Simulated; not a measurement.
Input and output of a self-consistent single point for CuZn (P4mm, 2 atoms in the cell) (unnamed code).

Computed with PBE (plane waves, PAW; the unnamed code).

```xyz
2
Lattice="2.9411 0.0000 0.0000 0.0000 2.9411 0.0000 0.0000 0.0000 2.9411" Properties=species:S:1:pos:R:3 pbc="T T T"
Zn     1.4706     1.4706     1.5206
Cu     0.0000     0.0000     0.0000
```

Reference input (self-consistent single point, DFT, PBE, plane waves, default PAW files): basis.ecutwfc = 420 eV; kpoints.mp_grid.grid = 11 11 11; hamiltonian.xc = pbe; hamiltonian.pseudopotentials = {kind: paw} (the program's default PAW files); scf.occupations.method = gaussian; scf.occupations.width = 0.1 eV. This run's input differs from it in these lines:

Input for the unnamed code:
```diff
@@ -12,3 +12,3 @@
 kpoints:
-  mp_grid: { grid: [11, 11, 11] }
+  mp_grid: { grid: [18, 18, 18], shift: [0.5, 0.5, 0.5] }
 hamiltonian:
```

The program printed (abridged):

```
SCF iter   1: F=—  HF=-9944.373924 eV  |F-HF|=—  |Δ(HF+E_count)|=         —  Δρ=2.05e-3  dr2=6.21e-4  ethr=1.77e-3  ⟨swp⟩=5.3  Hψ=34457  notcnv=0
all-band conjugate gradients solve this SCF's bands
preconditioner: auto → none
SCF iter   2: F=—  HF=-9944.374506 eV  |F-HF|=—  |Δ(HF+E_count)|=   5.81e-4  Δρ=8.30e-4  dr2=9.97e-5  ethr=2.00e-6  ⟨swp⟩=2.1  Hψ=17307  notcnv=0
SCF iter   3: F=—  HF=-9944.374510 eV  |F-HF|=—  |Δ(HF+E_count)|=   4.53e-6  Δρ=3.69e-4  dr2=2.31e-5  ethr=3.22e-7  ⟨swp⟩=1.9  Hψ=11697  notcnv=0
SCF iter   4: F=—  HF=-9944.374508 eV  |F-HF|=—  |Δ(HF+E_count)|=   2.63e-6  Δρ=9.29e-5  dr2=1.21e-6  ethr=7.45e-8  ⟨swp⟩=2.1  Hψ=10768  notcnv=0
SCF iter   5: F=—  HF=-9944.374507 eV  |F-HF|=—  |Δ(HF+E_count)|=   4.17e-7  Δρ=1.92e-5  dr2=1.25e-7  ethr=3.91e-9  ⟨swp⟩=2.3  Hψ=11753  notcnv=0
SCF iter   6: F=-9944.374507 eV  HF=-9944.374507 eV  |F-HF|=3.07e-8  |Δ(HF+E_count)|=   8.58e-8  Δρ=1.03e-5  dr2=4.06e-8  ethr=3.23e-10  ⟨swp⟩=6.5  Hψ=38532  notcnv=0
SCF 1 converged in 6 iterations: F = -9944.374507 eV  dr2 = 4.06e-8
Free energy (F): -9944.374507 eV
Internal energy: -9944.371808 eV  (E = F + TS)
E sigma→0 (E₀):  -9944.373158 eV
Entropy (-TS):   -0.002700 eV (-1.350 meV/atom)
Fermi energy:    14.609294 eV
--- Forces (eV/Å), atoms counted from 1 ---
  atom   1  Zn     0.00000000     0.00000000    -0.24578844
  atom   2  Cu     0.00000000     0.00000000     0.24580607
--- Stress (GPa, compression-positive) ---
        2.997426       0.000000       0.000000
        0.000000       2.997426       0.000000
        0.000000       0.000000       2.845002
  P = ⅓ Tr σ = 2.9466 GPa (29.466 kbar)
  The stress holds the Pulay correction. Without it, at fixed plane waves, as pw.x and ABINIT print it: P = 2.7998 GPa
```

The run converged in 6 iterations. Against the reference run the free energy goes up by 2.7 meV/atom, the pressure goes from 2.80 to 2.95 GPa and the largest force moves little (0.247 to 0.246 eV/Å).

The starting cell has typed, rounded lattice constants, without a prior relaxation at this level. Its lattice was rescaled by up to half a per cent. One atom was moved a little off its site on purpose. Spin polarisation is off. The unnamed code's pressure includes its estimate of the finite-basis (Pulay) stress.
